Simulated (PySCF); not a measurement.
Gas-phase reaction: 2 PH₂ + P₂ + 4 O₂ ⇌ 4 HPO₂

Method: PySCF energies (xtb for GFN2) plus ideal-gas RRHO corrections (1 bar). † marks an energy on the PBE0/def2-TZVP geometry and frequencies; other levels use their own. CCSD(T) freezes the core. 6-31G* has spherical d functions here. Open shells (unrestricted): PH₂ (multiplicity 2), O₂ (multiplicity 3); the rest are closed-shell singlets. GFN2 has no spin-polarisation term. B3LYP is the form with VWN-RPA correlation. PH₂, HPO₂: computed as isolated molecules; such fragments, hydroxides, amides, oligomers or adducts are transient or little studied in the gas. CCSD(T) isn't extrapolated to the basis-set limit.

| level | ΔH°(298 K), kJ |
|---|---|
| B3LYP/6-31G* | -1826 |
| B3LYP/def2-TZVP† | (withheld) |
| BLYP/def2-TZVP† | -2041 |
| CCSD(T)/def2-TZVPP† | -2162 |
| GFN2-xTB | (withheld) |
| HF/def2-TZVP† | (withheld) |
| M06-2X/def2-TZVP† | -2200 |
| PBE/def2-TZVP† | (withheld) |
| PBE0/def2-SVP† | -1780 |
| ωB97M-V/def2-TZVP† | -2223 |

Task: What belongs in the gaps?

Result: 
- B3LYP/def2-TZVP†, ΔH°(298 K), kJ: -2083
- GFN2-xTB, ΔH°(298 K), kJ: -3326
- HF/def2-TZVP†, ΔH°(298 K), kJ: -1782
- PBE/def2-TZVP†, ΔH°(298 K), kJ: -2045
